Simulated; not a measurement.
ClGeH₃Zn, SMILES [Cl][Zn][GeH3].

Geometry optimised at B3LYP-D3(BJ)/def2-SVP. The structure was generated by enumeration; whether it is a known compound was not checked.

Two levels are set side by side: PBE/def2-SVPD and PBE0/def2-SVPD. Energy differences of separate SCF runs at the same geometry; the states with an electron removed or added have multiplicity 2 and 2. Differences are taken from unrounded values.

| quantity | PBE0 | PBE | PBE minus PBE0 |
|---|---|---|---|
| vertical ionisation energy (eV) | 10.32 | 10.13 | -0.19 |
| vertical singlet–triplet gap (eV) | 5.29 | 5.14 | -0.15 |
